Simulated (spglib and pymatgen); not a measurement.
Space group Fm-3m (No. 225); a = b = c = 10.365 Å, α = β = γ = 90.00°

```json
[
 {"atom": "Cs", "site": "8c", "symmetry": "-43m", "x": "0.2500", "y": "0.2500", "z": "0.2500"},
 {"atom": "Tc", "site": "4a", "symmetry": "m-3m", "x": "0.0000", "y": "0.0000", "z": "0.0000"},
 {"atom": "Cl", "site": "24e", "symmetry": "4m.m", "x": "0.0000", "y": "0.0000", "z": "0.2285"}
]
```

Compute the powder pattern for Cu Kα radiation (λ = 1.54184 Å).

Simulated powder pattern, Cu Kα, λ = 1.54184 Å (kinematic, ideal powder, no thermal factors, no anomalous dispersion; the 30 strongest lines at most, above 1 %, up to 2θ = 90°):

```
2θ (°)  d (Å)  I/Imax (%)          hkl
------  -----  ----------  -----------
14.80   5.984          45        (111)
17.11   5.182         8.1        (200)
24.29   3.665         100        (220)
28.56   3.125          13        (311)
29.86   2.992          64        (222)
34.62   2.591          75        (400)
37.83   2.378         2.2        (331)
38.86   2.318         6.4        (420)
42.74   2.116          43        (422)
45.47   1.995          11  (511)+(333)
49.76   1.832          48        (440)
52.21   1.752         8.8        (531)
53.01   1.727         3.7  (442)+(600)
56.12   1.639          23        (620)
58.38   1.581         1.6        (533)
59.12   1.563          21        (622)
62.04   1.496          16        (444)
64.17   1.451         6.1  (551)+(711)
64.87   1.437         1.1        (640)
67.64   1.385          25        (642)
69.68   1.349         3.1  (553)+(731)
73.03   1.296         7.0        (800)
75.66   1.257         2.5  (820)+(644)
78.27   1.222          11  (822)+(660)
80.20   1.197         2.8  (751)+(555)
80.84   1.189         7.9        (662)
83.40   1.159          19        (840)
85.32   1.138         2.8  (911)+(753)
85.95   1.131         2.7        (842)
88.49   1.105         7.1        (664)
```

Structure: Materials Project mp-1205840, relaxed with DFT. Worked out with spglib and pymatgen to 0.01 Å.
